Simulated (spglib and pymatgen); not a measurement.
Simulated powder pattern, Co Kα, λ = 1.79026 Å (kinematic, ideal powder, no thermal factors, no anomalous dispersion; the 14 strongest lines at most, above 1 %, up to 2θ = 90°):

| 2θ (°) | I/Imax (%) |
|---|---|
| 22.13 | 70 |
| 29.52 | 18 |
| 35.38 | 100 |
| 35.79 | 90 |
| 38.02 | 20 |
| 38.38 | 81 |
| 42.10 | 24 |
| 44.53 | 34 |
| 45.09 | 17 |
| 46.66 | 22 |
| 46.74 | 35 |
| 55.06 | 16 |
| 62.02 | 18 |
| 67.21 | 20 |

### Question
Which structure gives this pattern?
(A) K3FeO4, Pnma (No. 62), a = 7.6285 Å, b = 9.0264 Å, c = 7.7781 Å, α = β = γ = 90.00°
(B) K3ClO, Pm (No. 6), a = 5.1439 Å, b = 5.1368 Å, c = 5.1467 Å, α = γ = 90.00°, β = 90.46°
(C) K2PtO6, R-3, hexagonal axes (No. 148), a = b = 6.4598 Å, c = 9.3736 Å, α = β = 90.00°, γ = 120.00°
(D) KHO, P2₁ (No. 4), a = 3.9092 Å, b = 3.9775 Å, c = 5.5073 Å, α = γ = 90.00°, β = 109.97°

### Answer
A, K3FeO4, Pnma (No. 62), a = 7.6285 Å, b = 9.0264 Å, c = 7.7781 Å, α = β = γ = 90.00°

Other candidates: K2PtO6, DFT-relaxed, Materials Project mp-1080119; KHO, DFT-relaxed, Materials Project mp-626716; K3ClO, DFT-relaxed, Materials Project mp-1223812.

The structure is the DFT-relaxed one (GGA, GGA+U or r2SCAN) of Materials Project entry mp-28696. By spglib and pymatgen, symprec 0.01 Å.
